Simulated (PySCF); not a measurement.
Gas-phase reaction: Al2H6 + 2 C → 2 AlCH3

Computed with PySCF and rigid-rotor harmonic-oscillator thermochemistry at 1 bar. † marks an energy on the PBE0/def2-TZVP geometry and frequencies; other levels use their own. CCSD(T) freezes the core. 6-31G* has spherical d functions here. Open shells (unrestricted): C (multiplicity 3, electronic degeneracy 9); the rest are closed-shell singlets. Spin-orbit splitting is ignored; it lowers the true energy and changes the entropy of C. B3LYP is the form with VWN-RPA correlation. Al2H6, AlCH3: computed as isolated molecules; such fragments, hydroxides, amides, oligomers or adducts are transient or little studied in the gas. CCSD(T) isn't extrapolated to the basis-set limit; its ΔH°(298 K) is -1131.8 kJ in def2-SVP and -1145.5 kJ in def2-TZVPP. The harmonic model lacks anharmonicity and excited electronic states, which grow with temperature; levels with a mode under 35 cm⁻¹ are left out.

```json
[
 {"level": "B3LYP/def2-TZVP†", "ΔE electronic, kJ": "-1240", "ΔH°(298 K), kJ": "-1184", "ΔS°(298 K), J/K": "-112", "ΔG°(1800 K), kJ": "-934"},
 {"level": "BLYP/def2-TZVP†", "ΔE electronic, kJ": "-1256", "ΔH°(298 K), kJ": "-1199", "ΔS°(298 K), J/K": "-112", "ΔG°(1800 K), kJ": "-949"},
 {"level": "CCSD(T)/def2-SVP†", "ΔE electronic, kJ": "-1188", "ΔH°(298 K), kJ": "-1132", "ΔS°(298 K), J/K": "-112", "ΔG°(1800 K), kJ": "-882"},
 {"level": "CCSD(T)/def2-TZVPP†", "ΔE electronic, kJ": "-1202", "ΔH°(298 K), kJ": "-1145", "ΔS°(298 K), J/K": "-112", "ΔG°(1800 K), kJ": "-896"},
 {"level": "HF/6-31G*", "ΔE electronic, kJ": "-883", "ΔH°(298 K), kJ": "-820", "ΔS°(298 K), J/K": "-113", "ΔG°(1800 K), kJ": "-564"},
 {"level": "PBE/def2-TZVP†", "ΔE electronic, kJ": "-1324", "ΔH°(298 K), kJ": "-1268", "ΔS°(298 K), J/K": "-112", "ΔG°(1800 K), kJ": "-1018"},
 {"level": "PBE0/def2-SVP†", "ΔE electronic, kJ": "-1292", "ΔH°(298 K), kJ": "-1236", "ΔS°(298 K), J/K": "-112", "ΔG°(1800 K), kJ": "-986"},
 {"level": "LDA/def2-TZVP†", "ΔE electronic, kJ": "-1470", "ΔH°(298 K), kJ": "-1414", "ΔS°(298 K), J/K": "-112", "ΔG°(1800 K), kJ": "-1164"}
]
```
ΔH° is lowest at LDA/def2-TZVP† and highest at HF/6-31G*. No reference value is set beside these.
